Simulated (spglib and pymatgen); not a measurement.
```
ErAl3
1.0
    3.01314     1.73963    11.86163
   -3.01314     1.73963    11.86163
    0.00000    -3.47927    11.86163
Er Al
5 15
Cartesian
  3.01314   1.73963  11.86163
  0.00000   0.00000   4.67123
  0.00000   0.00000  30.91366
  0.00000   0.00000  14.23406
  0.00000   0.00000  21.35083
 -1.52704  -0.88164  16.61115
  1.52704   0.88164  18.97374
  1.52704  -0.88164  16.61115
 -1.52704   0.88164  18.97374
  0.00000   1.76328  16.61115
  0.00000  -1.76328  18.97374
 -1.35861  -0.78439  26.08005
  1.35861   0.78439   9.50484
  1.35861  -0.78439  26.08005
 -1.35861   0.78439   9.50484
  0.00000   1.56878  26.08005
  0.00000  -1.56878   9.50484
  0.00000   1.73963  11.86163
  1.50657   0.86982  23.72326
 -1.50657   0.86982  23.72326
```

**Question.** Give the reciprocal lattice vectors (with 2π) and the volume of the Brillouin zone.

**Answer.** rows in 1/Å:
```
 1.0426   0.6020   0.1766
-1.0426   0.6020   0.1766
 0.0000  -1.2039   0.1766
```

Zone volume 0.6649 Å⁻³.

**Question.** Reduce the Γ-centred 7×7×7 Monkhorst–Pack mesh by symmetry and time reversal: how many points are left?

**Answer.** 44 of 343.

Structure: Materials Project mp-862656, relaxed with DFT. By spglib and pymatgen, symprec 0.01 Å.
